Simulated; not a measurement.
One thermal frame of MgSe (rock salt), cell Mg32Se32, with the crystal as the starting point [in the run: it stayed crystalline; mean temperature 291 K (target 300 K); density 4.00 g/cm³, volume +5 % from the start crystal's], 300 K, computed (plane waves, PAW) at several levels on the same positions and k-sampling (Γ only); no spin polarisation or spin-orbit coupling.

Warnings of the HSE06 run: stress exchange threshold loose, stress scf threshold loose. 

The frame comes from MD with PBE, large-core Se. The base level is PBE, large-core Se (cutoff 420 eV), whose static pressure on this k-sampling is -0.4 GPa. On the run's last frame a denser k-mesh moved the forces by 0.029 eV/Å rms, the static pressure by -0.34 GPa and the free energy by -30 meV/atom, which is about how far such values are converged. That check is the base level's; hybrids converge more slowly with the size of the cell. Differences between levels on one k-sampling err less than the absolute values. Cutoffs of the other levels: 500 eV for r2SCAN, the files' default (420 eV for most) otherwise. Volume per atom 21.46 Å³.

| level | static pressure less the base's (GPa) | rms force change from the base (eV/Å) | gap at the supercell's Γ (eV) | cost |
|---|---|---|---|---|
| PBE, large-core Se | 0 | 0 | 1.71 | (base) |
| r2SCAN | -1.3 | 0.04 | 2.37 | (not compared) |
| HSE06 | -1.5 | 0.02 | 2.56 | (not compared) |

The program is an electronic-structure code.
